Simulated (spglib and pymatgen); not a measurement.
Sm₃Tm in P6₃/mmc

Space group P6₃/mmc (No. 194); a = b = 7.3233 Å, c = 5.8385 Å, α = β = 90.00°, γ = 120.00°

| atom | site | symmetry | x | y | z |
|---|---|---|---|---|---|
| Sm | 6h | mm2 | 0.1695 | 0.3390 | 0.2500 |
| Tm | 2d | -6m2 | 0.6667 | 0.3333 | 0.2500 |

The cell is strained by -3 % along [001]; perpendicular directions and fractional coordinates are kept.

Task: Give the symmetry of the changed crystal and its independent sites.

Result: Hexagonal, point group 6/mmm (order 24, from 24), Pearson symbol hP8. (No energy is implied.) Sites in one of the equivalent settings:

Space group P6₃/mmc (No. 194); a = b = 7.3233 Å, c = 5.6634 Å, α = β = 90.00°, γ = 120.00°

```
atom  site  symmetry       x       y       z
----  ----  --------  ------  ------  ------
Sm      6h       mm2  0.1695  0.3390  0.2500
Tm      2d      -6m2  0.6667  0.3333  0.2500
```

Coordinates from mp-979973 of the Materials Project (computed, not measured). (spglib and pymatgen; tolerance 0.01 Å.)
